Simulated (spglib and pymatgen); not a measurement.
**Gd₂CCl₂ structure problem**

The cell below is in an arbitrary setting: basis, origin, orientation and order of atoms are not standard.

```cif
data_CCl2Gd2
_chemical_formula_sum 'C1 Cl2 Gd2'
_space_group_name_H-M_alt 'P 1'
_space_group_IT_number 1
_cell_length_a 10.15788
_cell_length_b 9.43428
_cell_length_c 3.76523
_cell_angle_alpha 90.000
_cell_angle_beta 100.681
_cell_angle_gamma 158.243
loop_
_space_group_symop_operation_xyz
  'x, y, z'
loop_
_atom_site_label
_atom_site_type_symbol
_atom_site_fract_x
_atom_site_fract_y
_atom_site_fract_z
_atom_site_occupancy
C1 C 0.04489 0.39310 0.14062 1
Cl1 Cl 0.71155 0.39070 0.47396 1
Cl2 Cl 0.37822 0.39550 0.80729 1
Gd1 Gd 0.71155 0.91437 0.47396 1
Gd2 Gd 0.37822 0.87183 0.80729 1
```

Question: Determine the space group and list the independent atoms.

Answer: Trigonal, point group -3m, Pearson symbol hP5; the primitive cell holds 5 atoms. Sites, in one of the equivalent choices of origin:

Space group P-3m1 (No. 164); a = b = 3.765 Å, c = 9.434 Å, α = β = 90.00°, γ = 120.00°

```csv
atom,site,symmetry,x,y,z
Gd,2d,3m.,0.3333,0.6667,0.3546
C,1b,-3m.,0.0000,0.0000,0.5000
Cl,2d,3m.,0.6667,0.3333,0.1691
```

The structure is the DFT-relaxed one (GGA, GGA+U or r2SCAN) of Materials Project entry mp-29394. Analysis: spglib and pymatgen, 0.01 Å.
